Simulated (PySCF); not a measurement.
C2H3BF2O. Atoms are numbered in the order given.

```xyz
9

F      1.9990    -0.2662     0.3654
B      0.7274    -0.3159     0.0358
O     -0.0651    -1.4200     0.0551
C     -1.2355    -0.6164    -0.3197
C     -0.4144     0.6818    -0.4755
F     -0.7990     1.7213     0.3443
H     -1.7044    -1.0240    -1.2279
H     -1.9600    -0.5693     0.5068
H     -0.3526     1.0442    -1.5149
```
Charge 0, spin multiplicity 1.

The structure is a stationary point at B3LYP-D3(BJ)/def2-SVP. The structure was generated by enumeration; whether it is a known compound was not checked.

These are PBE/pcSseg-1 run with PySCF values and carry that method's errors.

GIAO shieldings, no solvent; atoms listed in one row are averaged. δ = σ(ref) − σ: ¹⁹F against CFCl3 (σ = 133.6 ppm); ¹¹B against BF3 (σ = 83.9 ppm); ¹⁷O against H2O (σ = 334.3 ppm); ¹³C against TMS (σ = 182.0 ppm); ¹H against TMS (σ = 31.49 ppm), references at their B3LYP-D3(BJ)/def2-TZVP geometries, non-relativistic.

Q: Estimate the chemical shifts. (An estimate is asked for; the answer gives what the named calculation found.)

A: 
```
nucleus  atoms  count  δ (ppm)
-------  -----  -----  -------
¹⁹F         F1      1   -100.9
¹⁹F         F6      1   -269.7
¹¹B         B2      1     15.1
¹⁷O         O3      1    220.7
¹³C         C5      1     90.4
¹³C         C4      1     79.0
¹H          H9      1     5.48
¹H          H7      1     4.83
¹H          H8      1     4.75
```
